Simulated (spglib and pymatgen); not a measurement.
Total pair distribution g(r) of the ideal crystal, all pairs weighted alike, broadened by a Gaussian of σ = 0.08 Å:

```json
[
 {"r (Å)": "1.9", "g(r)": "0.00"},
 {"r (Å)": "2.0", "g(r)": "0.06"},
 {"r (Å)": "2.1", "g(r)": "0.83"},
 {"r (Å)": "2.2", "g(r)": "2.52"},
 {"r (Å)": "2.3", "g(r)": "1.62"},
 {"r (Å)": "2.4", "g(r)": "0.46"},
 {"r (Å)": "2.5", "g(r)": "1.46"},
 {"r (Å)": "2.6", "g(r)": "2.45"},
 {"r (Å)": "2.7", "g(r)": "1.78"},
 {"r (Å)": "2.8", "g(r)": "0.51"},
 {"r (Å)": "2.9", "g(r)": "0.04"},
 {"r (Å)": "3.0", "g(r)": "0.00"},
 {"r (Å)": "3.1", "g(r)": "0.00"},
 {"r (Å)": "3.2", "g(r)": "0.03"},
 {"r (Å)": "3.3", "g(r)": "0.41"},
 {"r (Å)": "3.4", "g(r)": "1.42"},
 {"r (Å)": "3.5", "g(r)": "1.70"},
 {"r (Å)": "3.6", "g(r)": "1.71"},
 {"r (Å)": "3.7", "g(r)": "2.96"},
 {"r (Å)": "3.8", "g(r)": "3.05"},
 {"r (Å)": "3.9", "g(r)": "1.26"},
 {"r (Å)": "4.0", "g(r)": "0.97"},
 {"r (Å)": "4.1", "g(r)": "1.68"},
 {"r (Å)": "4.2", "g(r)": "1.22"},
 {"r (Å)": "4.3", "g(r)": "0.49"},
 {"r (Å)": "4.4", "g(r)": "0.55"},
 {"r (Å)": "4.5", "g(r)": "0.74"},
 {"r (Å)": "4.6", "g(r)": "0.62"},
 {"r (Å)": "4.7", "g(r)": "0.19"},
 {"r (Å)": "4.8", "g(r)": "0.14"},
 {"r (Å)": "4.9", "g(r)": "0.44"},
 {"r (Å)": "5.0", "g(r)": "0.42"},
 {"r (Å)": "5.1", "g(r)": "0.38"},
 {"r (Å)": "5.2", "g(r)": "0.47"},
 {"r (Å)": "5.3", "g(r)": "0.71"},
 {"r (Å)": "5.4", "g(r)": "1.41"},
 {"r (Å)": "5.5", "g(r)": "1.57"},
 {"r (Å)": "5.6", "g(r)": "1.37"},
 {"r (Å)": "5.7", "g(r)": "1.10"},
 {"r (Å)": "5.8", "g(r)": "0.95"},
 {"r (Å)": "5.9", "g(r)": "0.49"},
 {"r (Å)": "6.0", "g(r)": "0.34"}
]
```

**Question.** Which structure gives this pair distribution?
A. Cr4GaCuSe8, F-43m (No. 216), a = b = c = 10.5619 Å, α = β = γ = 90.00°
B. Cr4InCuSe8, F-43m (No. 216), a = b = c = 10.6387 Å, α = β = γ = 90.00°
C. CrCu(PSe3)2, C2 (No. 5), a = 6.2565 Å, b = 10.8289 Å, c = 7.1631 Å, α = γ = 90.00°, β = 106.33°

**Answer.** C, CrCu(PSe3)2, C2 (No. 5), a = 6.2565 Å, b = 10.8289 Å, c = 7.1631 Å, α = γ = 90.00°, β = 106.33°

Other candidates: Cr4InCuSe8, DFT-relaxed, Materials Project mp-20809; Cr4GaCuSe8, DFT-relaxed, Materials Project mp-1226304.

Structure: Materials Project mp-1226296, relaxed with DFT. Worked out with spglib and pymatgen to 0.01 Å.
